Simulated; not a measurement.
Worked example: self-consistent single point of PtS (P4_2/m, 16 atoms in the cell) in the unnamed code.

Method of the run: r2SCAN, default PAW files made with PBE (plane waves; the unnamed code).

```
CELL_PARAMETERS angstrom
      6.45204     0.00000     0.00000
      0.00000     6.45204     0.00000
      0.00000     0.00000     6.61852
ATOMIC_POSITIONS crystal
  Pt 0.00000 0.00000 0.25000
  Pt 0.00000 0.00000 0.75000
  Pt 0.00000 0.50000 0.50000
  Pt 0.50000 0.00000 0.00000
  Pt 0.52855 0.25587 0.50000
  Pt 0.47145 0.74413 0.50000
  Pt 0.74413 0.52855 0.00000
  Pt 0.25587 0.47145 0.00000
  S  0.80604 0.30705 0.27331
  S  0.19396 0.69295 0.72669
  S  0.69295 0.80604 0.77331
  S  0.30705 0.19396 0.22669
  S  0.19396 0.69295 0.27331
  S  0.80604 0.30705 0.72669
  S  0.30705 0.19396 0.77331
  S  0.69295 0.80604 0.22669
```

Reference input (self-consistent single point, DFT, r2SCAN, plane waves, default PAW files made with PBE): basis.ecutwfc = 500 eV; kpoints.mp_grid.grid = 3 3 3; hamiltonian.xc = r2scan; hamiltonian.pseudopotentials = {kind: paw} (the program's default PAW files); scf.occupations.method = gaussian; scf.occupations.width = 0.1 eV. This run's input differs from it in these lines:

Input for the unnamed code:
```diff
@@ -25,3 +25,3 @@
 kpoints:
-  mp_grid: { grid: [3, 3, 3] }
+  mp_grid: { grid: [5, 5, 5] }
 hamiltonian:
```

The program printed (abridged):

```
SCF iter   1: F=—  HF=-107548.904249 eV  |F-HF|=—  |Δ(HF+E_count)|=         —  Δρ=1.18e-2  dr2=4.34e-1  dr2_τ=4.82e-1  ethr=1.77e-3  ⟨swp⟩=5.0  Hψ=9093  notcnv=0  defer=70
all-band conjugate gradients solve this SCF's bands
preconditioner: auto → Resta (q_TF=auto, 2.569 Å⁻¹)
SCF iter   2: F=—  HF=-107548.982355 eV  |F-HF|=—  |Δ(HF+E_count)|=   7.81e-2  Δρ=5.38e-3  dr2=3.33e-2  dr2_τ=1.48e-2  ethr=2.26e-4  ⟨swp⟩=2.0  Hψ=4035  notcnv=0  defer=255
   [... lines left out ...]
SCF iter   6: F=—  HF=-107548.987853 eV  |F-HF|=—  |Δ(HF+E_count)|=   1.84e-5  Δρ=3.26e-5  dr2=3.56e-6  dr2_τ=2.11e-7  ethr=5.50e-8  ⟨swp⟩=2.0  Hψ=2954  notcnv=0  defer=255
SCF iter   7: F=—  HF=-107548.987880 eV  |F-HF|=—  |Δ(HF+E_count)|=   2.70e-5  Δρ=8.41e-6  dr2=2.90e-7  dr2_τ=1.94e-8  ethr=1.85e-9  ⟨swp⟩=2.0  Hψ=3335  notcnv=0  defer=255
SCF iter   8: F=-107548.987880 eV  HF=-107548.987880 eV  |F-HF|=3.93e-8  |Δ(HF+E_count)|=   8.17e-8  Δρ=4.18e-6  dr2=6.52e-8  dr2_τ=1.21e-8  ethr=5.21e-11  ⟨swp⟩=9.9  Hψ=11036  notcnv=0
SCF 1 converged in 8 iterations: F = -107548.987880 eV  dr2 = 6.52e-8
Free energy (F): -107548.987880 eV
Internal energy: -107548.987872 eV  (E = F + TS)
E sigma→0 (E₀):  -107548.987876 eV
Entropy (-TS):   -0.000008 eV (-0.001 meV/atom)
Fermi energy:    13.779805 eV
--- Forces (eV/Å), atoms counted from 1 ---
  atom   1  Pt     0.00000000     0.00000000     0.00000000
  atom   2  Pt     0.00000000     0.00000000     0.00000000
  atom   3  Pt     0.00000000     0.00000000     0.00000000
  atom   4  Pt     0.00000000    -0.00000000     0.00000000
  atom   5  Pt     0.02600196    -0.01535621     0.00000000
  atom   6  Pt    -0.02600196     0.01535621     0.00000000
  atom   7  Pt     0.01535621     0.02600196     0.00000000
  atom   8  Pt    -0.01535621    -0.02600196     0.00000000
   [... lines left out ...]
  atom  16  S     -0.00721458     0.01085485     0.01221450
--- Stress (GPa, compression-positive) ---
       -0.196434      -0.000000       0.000000
        0.000000      -0.196434       0.000000
        0.000000       0.000000      -0.149190
  P = ⅓ Tr σ = -0.1807 GPa (-1.807 kbar)
  The stress holds the Pulay correction. Without it, at fixed plane waves, as pw.x and ABINIT print it: P = -0.2297 GPa
```

The run converged in 8 iterations. Against the reference run the free energy is nearly the same (within 1 meV/atom), the pressure hardly changes (-0.14 to -0.18 GPa), the largest force hardly changes (0.033 to 0.030 eV/Å) and the gap on the mesh goes from 0.490 to 0.473 eV.

The starting cell comes from a database of computed structures (which also holds hypothetical and non-ambient phases and stackings), without a prior relaxation at this level. Spin-orbit coupling is off. The unnamed code's pressure includes its estimate of the finite-basis (Pulay) stress.

Cost on one core of a shared machine: roughly 70 s.
